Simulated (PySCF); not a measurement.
Gas-phase reaction: 2 H2BNH2 = 2 BH + N2 + 6 H

Computed with PySCF and rigid-rotor harmonic-oscillator thermochemistry at 1 bar. † marks an energy on the PBE0/def2-TZVP geometry and frequencies; other levels use their own. 6-31G* has spherical d functions here. Open shells (unrestricted): H (multiplicity 2); the rest are closed-shell singlets. B3LYP is the form with VWN-RPA correlation. H2BNH2: computed as isolated molecules; such fragments, hydroxides, amides, oligomers or adducts are transient or little studied in the gas.

HF/def2-TZVP† gives ΔH°(298 K) = 1949 kJ.

**Question.** What do B3LYP/6-31G*, M06-2X/def2-TZVP†, HF/6-31G* give?

**Answer.** B3LYP/6-31G*: 2400 kJ; M06-2X/def2-TZVP†: 2379 kJ; HF/6-31G*: 1942 kJ. For scale, ΔH°(298 K) is 1949 kJ at this level, 2377 kJ at ωB97M-V/def2-TZVP†, and runs from 1942 to 2931 kJ over the 20 levels computed.
